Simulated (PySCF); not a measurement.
Gas-phase reaction: MoOF4 + 4 H2O2 + MoO3 = 2 MoO2(OH)2 + 4 HOF

Method: PySCF energies (xtb for GFN2) plus ideal-gas RRHO corrections (1 bar). † marks an energy on the PBE0/def2-TZVP geometry and frequencies; other levels use their own. MP2 and CCSD(T) freeze the core. All species are closed-shell singlets. B3LYP is the form with VWN-RPA correlation. Mo: scalar-relativistic def2 core potential, no spin-orbit coupling. MP2 isn't extrapolated to the basis-set limit. CCSD(T) isn't extrapolated to the basis-set limit. Strong static correlation: MoO3. Warning, large T1 diagnostic: MoO2(OH)2, MoO3, MoOF4 (CCSD(T)/def2-TZVPP†). Warning, point group unlike the PBE0 one: H2O2, MoO2(OH)2 (GFN2-xTB).

```json
[
 {"level": "B3LYP/def2-TZVP†", "ΔH°(298 K), kJ": "108"},
 {"level": "BLYP/def2-TZVP†", "ΔH°(298 K), kJ": "(withheld)"},
 {"level": "CCSD(T)/def2-TZVPP†", "ΔH°(298 K), kJ": "99"},
 {"level": "GFN2-xTB", "ΔH°(298 K), kJ": "243"},
 {"level": "M06-2X/def2-TZVP†", "ΔH°(298 K), kJ": "90"},
 {"level": "MP2/def2-TZVPP†", "ΔH°(298 K), kJ": "120"},
 {"level": "PBE/def2-TZVP†", "ΔH°(298 K), kJ": "119"},
 {"level": "PBE0/def2-QZVP†", "ΔH°(298 K), kJ": "(withheld)"},
 {"level": "PBE0/def2-TZVP", "ΔH°(298 K), kJ": "(withheld)"},
 {"level": "LDA/def2-TZVP†", "ΔH°(298 K), kJ": "(withheld)"},
 {"level": "ωB97X-V/def2-TZVP†", "ΔH°(298 K), kJ": "105"}
]
```

Problem. Some entries are withheld; supply them.

Solution. 
- BLYP/def2-TZVP†, ΔH°(298 K), kJ: 114
- PBE0/def2-QZVP†, ΔH°(298 K), kJ: 126
- PBE0/def2-TZVP, ΔH°(298 K), kJ: 110
- LDA/def2-TZVP†, ΔH°(298 K), kJ: 125
